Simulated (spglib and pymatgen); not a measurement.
Space group P6₃/mmc (No. 194); a = b = 4.0743 Å, c = 17.7728 Å, α = β = 90.00°, γ = 120.00°

```
atom  site  symmetry       x       y       z
----  ----  --------  ------  ------  ------
Pr      4e       3m.  0.0000  0.0000  0.1065
Co      4f       3m.  0.3333  0.6667  0.0022
I       2d      -6m2  0.6667  0.3333  0.2500
```

**Question.** Decompose the zone-centre vibrations into irreducible representations and say which are IR or Raman active.

**Answer.** Point group 6/mmm, 10 atoms in the primitive cell, 30 modes. Γ = 2A1g + 3B1g + 2E1g + 3E2g + 3A2u + 2B2u + 3E1u + 2E2u. Acoustic: A2u + E1u. IR active: 2A2u + 2E1u. Raman active: 2A1g + 2E1g + 3E2g. Silent: 3B1g + 2B2u + 2E2u. (Labels as in phonopy's character tables, standard setting.)

The structure is the DFT-relaxed one (GGA, GGA+U or r2SCAN) of Materials Project entry mp-567727. Worked out with spglib and pymatgen to 0.01 Å.
